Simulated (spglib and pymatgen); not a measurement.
# Li₂Mg: one structure

Space group P6₃/mmc (No. 194); a = 3.078 Å, b = 3.078 Å, c = 15.434 Å, α = 90.00°, β = 90.00°, γ = 120.00°

```tsv
atom	site	symmetry	x	y	z
Li	4f	3m.	0.3333	0.6667	0.0828
Mg	2d	-6m2	0.6667	0.3333	0.2500
```

Task: List the spots of the zero-order Laue zone for the beam along [110].

Result: one of each Friedel pair, out to 0.52 1/Å (kinematic intensities, thin crystal, no double diffraction; above 0.5 % of the strongest):

```tsv
hkl	g (1/Å)	d (Å)	I (%)
002	0.130	7.717	27
004	0.259	3.858	21
1 -1 0	0.375	2.666	28
1 -1 1	0.381	2.627	9.2
1 -1 -1	0.381	2.627	9.2
006	0.389	2.572	100
1 -1 2	0.397	2.520	2.8
1 -1 -2	0.397	2.520	2.8
1 -1 3	0.422	2.367	60
1 -1 -3	0.422	2.367	60
1 -1 4	0.456	2.193	2.3
1 -1 -4	0.456	2.193	2.3
1 -1 5	0.496	2.018	5.4
1 -1 -5	0.496	2.018	5.4
008	0.518	1.929	6.5
```

Coordinates from mp-977207 of the Materials Project (computed, not measured). Analysis: spglib and pymatgen, 0.01 Å.
